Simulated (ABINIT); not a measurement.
ABINIT run on BAs (R3m, 2 atoms in the cell): self-consistent single point.

Method: PBE, PAW (JTH v2.0 PBE PAW) (plane waves; ABINIT).

The change in words: lattice scaled by 0.98. Reference geometry:
```yaml
crystal:
  lattice:
    - [0.00000, 2.38283, 2.38283]
    - [2.38283, 0.00000, 2.38283]
    - [2.38283, 2.38283, 0.00000]
  atoms:
    - { symbol: B, position: [0.00606, 0.00606, 0.00606] }
    - { symbol: As, position: [0.25000, 0.25000, 0.25000] }
```

Reference input (self-consistent single point, DFT, PBE, plane waves, PAW (JTH v2.0 PBE PAW)): pseudos = [B.GGA_PBE-JTH.xml, As.GGA_PBE-JTH.xml]; ecut = 20 Ha; pawecutdg = 40 Ha; occopt = 3; tsmear = 0.02 eV; ngkpt = 5 5 5; nshiftk = 1; shiftk = 0 0 0; potentials = JTH v2.0 PBE PAW; nband = 14; kptopt = 1; nstep = 60. This run's input differs from it in these lines:

```diff
@@ -3,7 +3,7 @@
 pseudos "B.GGA_PBE-JTH.xml, As.GGA_PBE-JTH.xml"
-acell 3.3698305028 3.3698305028 3.3698305028 Angstrom
+acell 3.3024333271 3.3024333271 3.3024333271 Angstrom
 rprim
-        -0.0000000000    0.7071067812    0.7071067812
+         0.0000000000    0.7071067812    0.7071067812
          0.7071067812   -0.0000000000    0.7071067812
-         0.7071067812    0.7071067812   -0.0000000000
+         0.7071067812    0.7071067812    0.0000000000
 natom 2
```

Output (repeated stretches shortened):

```
--- !BeginCycle
solver: {iscf: 17, nstep: 60, nline: 4, wfoptalg: 10, }
tolerances: {tolvrs: 1.00E-12, }
...

     iter   Etot(hartree)      deltaE(h)  residm     nres2
 ETOT  1  -115.67655667926    -1.157E+02 6.306E+01 6.874E+00
 ETOT  2  -116.73274726306    -1.056E+00 2.928E-02 1.898E+00
 ETOT  3  -116.72748789112     5.259E-03 3.471E-03 5.066E-01
 ETOT  4  -116.72635825483     1.130E-03 1.144E-03 1.218E-02
 ETOT  5  -116.72638639970    -2.814E-05 3.306E-04 3.061E-03
   [... 6 lines left out ...]
 ETOT 12  -116.72640816725    -4.155E-10 9.645E-06 5.402E-10
 ETOT 13  -116.72640816732    -7.064E-11 1.111E-05 7.556E-11
 ETOT 14  -116.72640816729     2.997E-11 4.713E-06 2.227E-12
 ETOT 15  -116.72640816730    -1.057E-11 5.513E-06 2.695E-13
 At SCF step   15       nres2   =  2.70E-13 < tolvrs=  1.00E-12 =>converged.

 Cartesian components of stress tensor (hartree/bohr^3)
  sigma(1 1)= -4.85946620E-04  sigma(3 2)= -6.79599724E-05
  sigma(2 2)= -4.85946620E-04  sigma(3 1)= -6.79599724E-05
  sigma(3 3)= -4.85946620E-04  sigma(2 1)= -6.79599724E-05

 ----iterations are completed or convergence reached----

 reduced coordinates (array xred) for    2 atoms
       0.006057000000      0.006057000000      0.006057000000
       0.250000000000      0.250000000000      0.250000000000
 cartesian forces (eV/Angstrom) at end:
    1     -0.59308701283654    -0.59308701283654    -0.59308701283654
    2      0.59308701283654     0.59308701283654     0.59308701283654
 frms,max,avg= 5.9308701E-01 5.9308701E-01  -1.155E-05 -1.155E-05 -1.155E-05 e/A
   [... lines left out ...]
 Fermi (or HOMO) energy (hartree) =   0.31425   Average Vxc (hartree)=  -0.39369
 Fermi (or HOMO) energy (eV) =   8.55110   Average Vxc (eV)= -10.71291
   [... lines left out ...]
'-kT*entropy'       : -6.37161061804839E-13
total_energy        : -1.16726408176518E+02
total_energy_eV     : -3.17628709949026E+03
...

-Cartesian components of stress tensor (GPa)         [Pressure=  1.4297E+01 GPa]
- sigma(1 1)= -1.42970408E+01  sigma(3 2)= -1.99945108E+00
- sigma(2 2)= -1.42970408E+01  sigma(3 1)= -1.99945108E+00
- sigma(3 3)= -1.42970408E+01  sigma(2 1)= -1.99945108E+00

 Calculation completed.
```

The run converged in 15 iterations. 

The starting cell has typed, rounded lattice constants, without a prior relaxation at this level. Its lattice was rescaled by up to half a per cent. One atom was moved a little off its site on purpose. For this run, on top of that: lattice scaled by 0.98. With a pressure of about 14 GPa the cell is away from its equilibrium volume at this level. Forces in this geometry exceed 1 eV/Å.

These are the values that this program gave, and no reference: the one-centre exchange-correlation terms come from a truncated expansion.
